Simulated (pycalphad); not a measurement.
CALPHAD calculation (pycalphad, COST 507 light-alloy database (1999)), 1 atm. No gas phase is included, though pure Zn would boil below 1450 K. The data set is of 1999 and partly superseded. Diffusion is slow at the low end, where real alloys seldom reach equilibrium.

How does the equilibrium phase assembly of Zn-22.58Cu (at.%) change on cooling from 1450 K to 370 K?


| T (K) | phases above | phases below |
|---|---|---|
| 1005.8 | LIQUID | CUZN_GAMMA + LIQUID |
| 972.3 | CUZN_GAMMA + LIQUID | BCC_A2 + LIQUID |
| 873.4 | BCC_A2 + LIQUID | BCC_A2 + HCP_A3 |
| 832.0 | BCC_A2 + HCP_A3 | CUZN_GAMMA + HCP_A3 |
Changes were sought between steps of 40 K, so a narrower field can be missed.

Database names, with the compositions (at.%) that they take in these runs: CUZN_GAMMA: Zn 65-69 Cu 31-35. BCC_A2 is bcc; HCP_A3 is hcp. In Cu-Zn the hcp model also describes the ε phase near CuZn₄.
